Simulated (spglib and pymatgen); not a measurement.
```
CELL_PARAMETERS angstrom
     20.80357     0.00000     0.00000
      0.00000     4.07474     0.00000
      0.00000     0.00000     4.11873
ATOMIC_POSITIONS crystal
  Nd 0.11757 0.25000 0.22624
  Nd 0.88243 0.75000 0.77376
  Nd 0.38243 0.75000 0.72624
  Nd 0.61757 0.25000 0.27376
  As 0.00215 0.25000 0.69700
  As 0.99785 0.75000 0.30300
  As 0.49785 0.75000 0.19700
  As 0.50215 0.25000 0.80300
  As 0.16047 0.75000 0.72622
  As 0.83953 0.25000 0.27378
  As 0.33953 0.25000 0.22622
  As 0.66047 0.75000 0.77378
  Au 0.25028 0.75000 0.22230
  Au 0.74972 0.25000 0.77770
  Au 0.24972 0.25000 0.72230
  Au 0.75028 0.75000 0.27770
```

**Question.** Give the reciprocal lattice vectors (with 2π) and the volume of the Brillouin zone.

**Answer.** rows in 1/Å:
```
0.3020  0.0000  0.0000
0.0000  1.5420  0.0000
0.0000  0.0000  1.5255
```

Zone volume 0.7105 Å⁻³.

**Question.** How many irreducible k-points remain of a Γ-centred 3×11×11 mesh, with time reversal?

**Answer.** 72 of 363.

Coordinates from mp-1186304 of the Materials Project (computed, not measured). Worked out with spglib and pymatgen to 0.01 Å.
